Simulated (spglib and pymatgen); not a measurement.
Film: LuZnPd, P-62m (No. 189), a = b = 7.1063 Å, c = 3.8069 Å, α = β = 90.00°, γ = 120.00°.

Substrate: Si, Fd-3m, origin choice 1 (No. 227), a = b = c = 5.4437 Å, α = β = γ = 90.00°; face (001).

**Question.** How well do low-index faces of LuZnPd match Si (001)? Give a small common cell within about 3 % in length and 1 % in angle.

**Answer.** Several could match; the one computed here: lattice matching after Zur and McGill, cells up to 250 Å², about 3 % in length and 1 % in angle, strain as put on the film; geometry alone, chemistry at the interface ignored.

```tsv
film face	film meshes	substrate meshes	area (Å²)	side 1 (Å)	side 2 (Å)	angle (°)	strain 1 (%)	strain 2 (%)
(001)	5	15	222.3	12.17	19.25	71.6	-1.1	+2.4
(100)	5	9	133.4	3.85	34.64	90.0	+1.1	-2.5
(110)	4	13	192.6	3.85	50.04	90.0	+1.1	+1.6
(101)	none	–	–	–	–	–	–	–
```

Si: The structure is the DFT-relaxed one (GGA, GGA+U or r2SCAN) of Materials Project entry mp-149.

The structure is the DFT-relaxed one (GGA, GGA+U or r2SCAN) of Materials Project entry mp-1087473. Worked out with spglib and pymatgen to 0.01 Å.
